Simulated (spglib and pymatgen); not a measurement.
Space group Fm-3m (No. 225); a = b = c = 8.9093 Å, α = β = γ = 90.00°

```tsv
atom	site	symmetry	x	y	z
K	4b	m-3m	0.5000	0.5000	0.5000
Rb	8c	-43m	0.2500	0.2500	0.2500
Cu	4a	m-3m	0.0000	0.0000	0.0000
F	24e	4m.m	0.0000	0.0000	0.2166
```

Task: List all atoms of the conventional cell.

Result: 40 atoms, in fractional coordinates:

```
atom       x       y       z
----  ------  ------  ------
K     0.0000  0.0000  0.5000
K     0.0000  0.5000  0.0000
K     0.5000  0.0000  0.0000
K     0.5000  0.5000  0.5000
Rb    0.2500  0.2500  0.2500
Rb    0.2500  0.2500  0.7500
Rb    0.2500  0.7500  0.2500
Rb    0.2500  0.7500  0.7500
Rb    0.7500  0.2500  0.2500
Rb    0.7500  0.2500  0.7500
Rb    0.7500  0.7500  0.2500
Rb    0.7500  0.7500  0.7500
Cu    0.0000  0.0000  0.0000
Cu    0.0000  0.5000  0.5000
Cu    0.5000  0.0000  0.5000
Cu    0.5000  0.5000  0.0000
F     0.0000  0.0000  0.2166
F     0.0000  0.0000  0.7834
F     0.0000  0.2166  0.0000
F     0.0000  0.2834  0.5000
F     0.0000  0.5000  0.2834
F     0.0000  0.5000  0.7166
F     0.0000  0.7166  0.5000
F     0.0000  0.7834  0.0000
F     0.2166  0.0000  0.0000
F     0.2166  0.5000  0.5000
F     0.2834  0.0000  0.5000
F     0.2834  0.5000  0.0000
F     0.5000  0.0000  0.2834
F     0.5000  0.0000  0.7166
F     0.5000  0.2166  0.5000
F     0.5000  0.2834  0.0000
F     0.5000  0.5000  0.2166
F     0.5000  0.5000  0.7834
F     0.5000  0.7166  0.0000
F     0.5000  0.7834  0.5000
F     0.7166  0.0000  0.5000
F     0.7166  0.5000  0.0000
F     0.7834  0.0000  0.0000
F     0.7834  0.5000  0.5000
```

The structure is the DFT-relaxed one (GGA, GGA+U or r2SCAN) of Materials Project entry mp-1206427. By spglib and pymatgen, symprec 0.01 Å.
